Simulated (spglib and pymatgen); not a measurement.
**RbI(OF)₂: a form to analyse**

Here is the system:

```xyz
24
Lattice="8.7568 0.0000 0.0000 0.0000 6.2821 0.0000 0.0000 0.0000 8.8541" Properties=species:S:1:pos:R:3 pbc="T T T"
Rb     6.2325     2.9630     1.6701
Rb     2.5243     3.3191     6.0972
Rb     6.9027     2.9630     6.0972
Rb     1.8541     3.3191     1.6701
I      8.6865     0.3441     8.5677
I      0.0703     5.9379     4.1406
I      4.4487     0.3441     4.1406
I      4.3081     5.9379     8.5677
O      6.9796     0.8997     8.3462
O      1.7772     5.3824     3.9192
O      6.1556     0.8997     3.9192
O      2.6012     5.3824     8.3462
O      0.2549     0.8461     1.4144
O      8.5019     5.4359     5.8414
O      4.1235     0.8461     5.8414
O      4.6333     5.4359     1.4144
F      8.1239     4.7550     0.3019
F      0.6329     1.5271     4.7290
F      5.0112     4.7550     4.7290
F      3.7455     1.5271     0.3019
F      0.6111     2.1764     7.8870
F      8.1456     4.1056     3.4599
F      3.7673     2.1764     3.4599
F      4.9895     4.1056     7.8870
```

Task: Determine the space group and list the independent atoms.

Result: Orthorhombic, point group mm2, Pearson symbol oP24; the primitive cell holds 24 atoms. Sites, in one of the equivalent choices of origin:

Space group Pca2₁ (No. 29); a = 8.757 Å, b = 6.282 Å, c = 8.854 Å, α = β = γ = 90.00°

```json
[
 {"atom": "Rb", "site": "4a", "symmetry": "1", "x": "0.2117", "y": "0.5283", "z": "0.1886"},
 {"atom": "I", "site": "4a", "symmetry": "1", "x": "0.5080", "y": "0.0548", "z": "0.4676"},
 {"atom": "O", "site": "4a", "symmetry": "1", "x": "0.7029", "y": "0.1432", "z": "0.4426"},
 {"atom": "O", "site": "4a", "symmetry": "1", "x": "0.0291", "y": "0.1347", "z": "0.1597"},
 {"atom": "F", "site": "4a", "symmetry": "1", "x": "0.4277", "y": "0.2431", "z": "0.0341"},
 {"atom": "F", "site": "4a", "symmetry": "1", "x": "0.4302", "y": "0.3464", "z": "0.3908"}
]
```

Coordinates from mp-1190192 of the Materials Project (computed, not measured). Worked out with spglib and pymatgen to 0.01 Å.
